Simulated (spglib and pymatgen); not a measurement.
## Cs2KMnF6: a form to analyse

```
CELL_PARAMETERS angstrom
      0.00000     4.60894     4.60894
      4.60894     0.00000     4.60894
      4.60894     4.60894     0.00000
ATOMIC_POSITIONS crystal
  K  0.50000 0.50000 0.50000
  Cs 0.75000 0.75000 0.75000
  Cs 0.25000 0.25000 0.25000
  Mn 0.00000 0.00000 0.00000
  F  0.21577 0.78423 0.78423
  F  0.78423 0.21577 0.21577
  F  0.78423 0.21577 0.78423
  F  0.21577 0.78423 0.21577
  F  0.78423 0.78423 0.21577
  F  0.21577 0.21577 0.78423
```

Problem. Give the reciprocal lattice vectors (with 2π) and the volume of the Brillouin zone.

Solution. rows in 1/Å:
```
-0.6816   0.6816   0.6816
 0.6816  -0.6816   0.6816
 0.6816   0.6816  -0.6816
```

Zone volume 1.267 Å⁻³.

Problem. How many irreducible k-points remain of a Γ-centred 6×6×6 mesh, with time reversal?

Solution. 16 of 216.

Structure: Materials Project mp-561461, relaxed with DFT. Worked out with spglib and pymatgen to 0.01 Å.
